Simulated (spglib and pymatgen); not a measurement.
```cif
data_La12O36Ti9
_chemical_formula_sum 'La12 Ti9 O36'
_space_group_name_H-M_alt 'R-3 :H'
_space_group_IT_number 148
_space_group_name_Hall '-R 3'
_cell_length_a 5.60216
_cell_length_b 5.60216
_cell_length_c 26.37015
_cell_angle_alpha 90.000
_cell_angle_beta 90.000
_cell_angle_gamma 120.000
loop_
_atom_site_label
_atom_site_type_symbol
_atom_site_symmetry_multiplicity
_atom_site_Wyckoff_symbol
_atom_site_fract_x
_atom_site_fract_y
_atom_site_fract_z
_atom_site_occupancy
La1 La 6 c 0.00000 0.00000 0.13426 1
La2 La 6 c 0.00000 0.00000 0.28739 1
Ti1 Ti 3 a 0.00000 0.00000 0.00000 1
Ti2 Ti 6 c 0.00000 0.00000 0.42437 1
O1 O 18 f 0.09136 0.32770 0.21112 1
O2 O 18 f 0.10209 0.33239 0.04123 1
```

**Question.** Which lines does a powder of this crystal give with Cu Kα radiation (λ = 1.54184 Å)?

**Answer.** Simulated powder pattern, Cu Kα, λ = 1.54184 Å (kinematic, ideal powder, no thermal factors, no anomalous dispersion; the 30 strongest lines at most, above 1 %, up to 2θ = 90°):

| 2θ (°) | d (Å) | I/Imax (%) | hkl |
|---|---|---|---|
| 18.60 | 4.772 | 3.8 | (1 0 -1 1) |
| 19.50 | 4.553 | 15 | (0 1 -1 2) |
| 22.76 | 3.908 | 2.7 | (1 0 -1 4) |
| 24.94 | 3.571 | 17 | (0 1 -1 5) |
| 30.03 | 2.975 | 100 | (1 0 -1 7) |
| 31.95 | 2.801 | 82 | (1 1 -2 0) |
| 32.85 | 2.727 | 2.9 | (0 1 -1 8) |
| 37.71 | 2.386 | 7.8 | (2 0 -2 2) |
| 38.10 | 2.362 | 3.0 | (2 -1 -1 6)+(1 1 -2 6) |
| 40.95 | 2.204 | 17 | (2 0 -2 5) |
| 41.07 | 2.198 | 10 | (0 0 0 12) |
| 44.42 | 2.040 | 53 | (0 2 -2 7) |
| 50.23 | 1.816 | 3.0 | (1 2 -3 2)+(3 -2 -1 2) |
| 52.09 | 1.756 | 19 | (0 1 -1 14) |
| 52.86 | 1.732 | 6.2 | (3 -2 -1 5)+(1 2 -3 5) |
| 52.96 | 1.729 | 8.0 | (2 -1 -1 12)+(1 1 -2 12) |
| 55.75 | 1.649 | 36 | (2 1 -3 7)+(3 -1 -2 7) |
| 56.94 | 1.617 | 21 | (3 0 -3 0) |
| 62.42 | 1.488 | 13 | (2 0 -2 14) |
| 66.80 | 1.401 | 14 | (2 2 -4 0) |
| 70.58 | 1.334 | 3.0 | (1 0 -1 19)+(2 2 -4 6) |
| 71.85 | 1.314 | 14 | (1 2 -3 14)+(3 -2 -1 14) |
| 72.58 | 1.303 | 5.6 | (0 3 -3 12)+(3 0 -3 12) |
| 74.94 | 1.267 | 13 | (4 -3 -1 7)+(1 3 -4 7) |
| 79.58 | 1.205 | 3.6 | (0 2 -2 19) |
| 81.50 | 1.181 | 5.0 | (2 2 -4 12)+(4 -2 -2 12) |
| 83.78 | 1.155 | 6.5 | (4 0 -4 7) |
| 84.57 | 1.146 | 7.0 | (1 1 -2 21)+(2 -1 -1 21) |
| 88.31 | 1.107 | 3.9 | (2 1 -3 19)+(3 -1 -2 19) |
| 89.51 | 1.095 | 8.2 | (4 -1 -3 14)+(3 1 -4 14) |

Coordinates from mp-3249 of the Materials Project (computed, not measured). By spglib and pymatgen, symprec 0.01 Å.
